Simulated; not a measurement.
By hand: energy of one form of LaMoN3 over another

This concerns the energy of one form of LaMoN3 over another. The value is E(A) − E(B), in meV per atom.

A: LaMoN3 (cubic perovskite, Pm-3m), 5 atoms in the cell; this is a structure built by hand that this text hasn't matched to a measured one; metallic (partly filled levels) with PBE; spin state with PBE: run without spin.
```
LaMoN3
1.0
    4.00113     0.00000     0.00000
    0.00000     4.00113     0.00000
    0.00000     0.00000     4.00113
La Mo N
1 1 3
Direct
  0.00000   0.00000   0.00000
  0.50000   0.50000   0.50000
  0.50000   0.50000   0.00000
  0.50000   0.00000   0.50000
  0.00000   0.50000   0.50000
```

B: LaMoN3 (R3c), 10 atoms in the cell; this is a cell whose start was taken from, or built on, an entry of a structure database, and that this text hasn't matched to a measured one; spin state with PBE: run without spin.
```
LaMoN3
1.0
   -2.85650     4.94761     0.00000
   -5.71301     0.00000     0.00000
   -2.85650     1.64920     4.68342
La Mo N
2 2 6
Cartesian
 -8.56951   4.94761   3.65224
 -2.85650   1.64920   1.31053
 -5.71301   3.29841   2.50725
 -8.56951   4.94761   0.16554
 -5.39685   1.64307   0.98333
 -7.30465   3.85228   0.98333
 -4.43752   4.39987   0.98333
 -4.13199   2.75067   3.32504
 -6.02916   4.94148   3.32504
 -6.97787   2.20307   3.32504
```

Method: PAW, neutral cells at 0 K with nuclei at rest, on structures from PBE. The program runs with its default PAW set. Other levels take these structures. The lattices are those relaxed with PBE, so at other levels the solids can be strained. The PAW files were made for PBE and serve at the other functionals too. Space groups of crystals are read within 0.01 Å. The runs are scalar-relativistic, without spin-orbit coupling. The d electrons get no Hubbard U. No phonons were computed, so the higher form may be unstable once its symmetry is let go.

Total energies of the cells in eV, at zero smearing width. They compare only within one column; the weights balance every element.

```csv
cell,atoms,weight,LDA
A: LaMoN3 (cubic perovskite),5,+2,-12045.46900
B: LaMoN3 (R3c),10,−1,-24091.48136
```

LDA: 2 × (-12045.46900) − (-24091.48136) = 0.543 eV; dividing by 10 atoms gives 54 meV/atom.

What follows from the LDA value: Against the thermal energy at 300 K, k_BT = 25.9 meV, the difference of 54.3 meV per atom is 2.1 k_BT. To turn the order at 1000 K, where k_BT = 86.2 meV, the higher one would need 0.63 k_B per atom more entropy.
